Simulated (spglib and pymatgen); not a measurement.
Space group Pca2₁ (No. 29); a = 5.5863 Å, b = 8.9047 Å, c = 4.9732 Å, α = 90.00°, β = 90.00°, γ = 90.00°

```
atom  site  symmetry       x       y       z
----  ----  --------  ------  ------  ------
Al      4a         1  0.4085  0.0879  0.4926
Br      4a         1  0.4958  0.6753  0.0884
O       4a         1  0.3712  0.0333  0.1479
```

### Question
What layers does a cut along (001) meet, and what is the surface unit cell?

### Answer
Surface mesh 5.586 Å × 8.905 Å, angle 90.0°, area 49.74 Å². The stacking repeats (up to a lateral shift) every 4.973 Å. Layers (atoms within 0.1 Å grouped), per mesh:

```csv
layer,height (Å),atoms,gap to next (Å)
1,0.00,Al2,0.48
2,0.48,Br2,0.30
3,0.77,O2,1.71
4,2.49,Al2,0.48
5,2.96,Br2,0.30
6,3.26,O2,1.71
```

Structure: Materials Project mp-1214833, relaxed with DFT. By spglib and pymatgen, symprec 0.01 Å.
